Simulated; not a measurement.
```cif
data_Co2Ge2
_chemical_formula_sum 'Co2 Ge2'
_space_group_name_H-M_alt 'P63/mmc'
_space_group_IT_number 194
_space_group_name_Hall '-P 6c 2c'
_cell_length_a 3.52663
_cell_length_b 3.52663
_cell_length_c 5.11208
_cell_angle_alpha 90.000
_cell_angle_beta 90.000
_cell_angle_gamma 120.000
loop_
_atom_site_label
_atom_site_type_symbol
_atom_site_symmetry_multiplicity
_atom_site_Wyckoff_symbol
_atom_site_fract_x
_atom_site_fract_y
_atom_site_fract_z
_atom_site_occupancy
Co1 Co 2 a 0.00000 0.00000 0.00000 1
Ge1 Ge 2 c 0.33333 0.66667 0.25000 1
```

Question: Describe the stacking of atomic layers parallel to (101) and the surface mesh of an ideal cut.

Answer: Surface mesh 3.527 Å × 6.211 Å, angle 106.5°, area 21.00 Å². The stacking repeats (up to a lateral shift) every 2.622 Å. Layers (atoms within 0.1 Å grouped), per mesh:

| layer | height (Å) | atoms | gap to next (Å) |
|---|---|---|---|
| 1 | 0.00 | Ge | 0.22 |
| 2 | 0.22 | Co | 0.22 |
| 3 | 0.44 | Ge | 1.09 |
| 4 | 1.53 | Co | 1.09 |

Cell and atoms are relaxed ones (PBE, not spin-polarised, no dispersion term). These elements were put into this structure type; it need not be a real phase. By spglib and pymatgen, symprec 0.01 Å.
